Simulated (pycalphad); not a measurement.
Source of the numbers: pycalphad with the COST 507 light-alloy database (1999); pressure 1 atm. The data set is of 1999 and partly superseded. Kinetics are ignored, which matters at the lower temperatures.

Task: How does the equilibrium phase assembly of Y-12.2Cu (at.%) change on cooling from 1677 °C to 227 °C?

Result: 
```csv
T (°C),phases above,phases below
1377.3,LIQUID,HCP_A3 + LIQUID
796.8,HCP_A3 + LIQUID,CUY + HCP_A3
```
Changes were sought between steps of 50 K, so a narrower field can be missed.

Database names, with the compositions (at.%) that they take in these runs: CUY: Y 50 Cu 50. HCP_A3 is hcp.
